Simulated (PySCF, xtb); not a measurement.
H₄O₄Zr, SMILES [OH][Zr]([OH])([OH])[OH], multiplicity 1.

GFN2-xTB (xtb) at its own geometry gives an orbital gap of 4.87 eV and a dipole moment of 0.01 D.

Geometry: PBE0-D3(BJ)/def2-SVP. The multiplicity is an assumed one; no other spin state was optimised. The isomer is the one that the SMILES or the coordinates give; other isomers of the formula were not compared. The def2 effective core potentials stand for the cores of Zr; spin–orbit coupling is left out. The values are those of a single conformer.

Problem. What does PySCF with CAM-B3LYP/def2-TZVP give? (The exact figures need the calculation; the answer reports its results.)

Solution. gap 10.56 eV (levels -9.96 and 0.61 eV), dipole 0.00 D.
